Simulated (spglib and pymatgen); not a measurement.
```yaml
crystal:
  lattice:
    - [8.18124, 0.00000, 0.00000]
    - [0.00000, 8.18124, 0.00000]
    - [0.00000, 0.00000, 6.29495]
  atoms:
    - { symbol: Cs, position: [0.50000, 0.50000, 0.00000] }
    - { symbol: Cs, position: [0.00000, 0.00000, 0.00000] }
    - { symbol: Cs, position: [0.68458, 0.18458, 0.50000] }
    - { symbol: Cs, position: [0.31542, 0.81542, 0.50000] }
    - { symbol: Cs, position: [0.81542, 0.68458, 0.50000] }
    - { symbol: Cs, position: [0.18458, 0.31542, 0.50000] }
    - { symbol: H, position: [0.50000, 0.50000, 0.50000] }
    - { symbol: H, position: [0.00000, 0.00000, 0.50000] }
    - { symbol: H, position: [0.10182, 0.60182, 0.81614] }
    - { symbol: H, position: [0.89818, 0.39818, 0.18386] }
    - { symbol: H, position: [0.39818, 0.10182, 0.81614] }
    - { symbol: H, position: [0.60182, 0.89818, 0.18386] }
    - { symbol: H, position: [0.89818, 0.39818, 0.81614] }
    - { symbol: H, position: [0.10182, 0.60182, 0.18386] }
    - { symbol: H, position: [0.60182, 0.89818, 0.81614] }
    - { symbol: H, position: [0.39818, 0.10182, 0.18386] }
    - { symbol: Pd, position: [0.00000, 0.50000, 0.00000] }
    - { symbol: Pd, position: [0.50000, 0.00000, 0.00000] }
```

Question: Give the reciprocal lattice vectors (with 2π) and the volume of the Brillouin zone.

Answer: rows in 1/Å:
```
0.7680  0.0000  0.0000
0.0000  0.7680  0.0000
0.0000  0.0000  0.9981
```

Zone volume 0.5887 Å⁻³.

Question: Reduce the Γ-centred 4×4×6 Monkhorst–Pack mesh by symmetry and time reversal: how many points are left?

Answer: 24 of 96.

Structure: Materials Project mp-643006, relaxed with DFT. (spglib and pymatgen; tolerance 0.01 Å.)
